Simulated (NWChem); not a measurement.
```csv
,SMILES,formula,geometry optimised at
A,COC(=O)[SiH3],C2H6O2Si,B3LYP/6-31G* (spherical d)
B,[SeH]C1CC1,C3H6Se,PBE0/def2-SVP
C,O=CC[SiH2]O,C2H6O2Si,B3LYP/6-31G* (spherical d)
D,B(C)(C)C,C3H9B,B3LYP/6-31G* (spherical d)
```

Q: Rank by dipole moment, lowest first, as NWChem gives it at LDA (Slater exchange, VWN5)/def2-SVP. Flexible species stand in one conformer each, which need not be the lowest.

A: D (0.01 D), B (1.36 D), A (1.65 D), C (2.48 D)
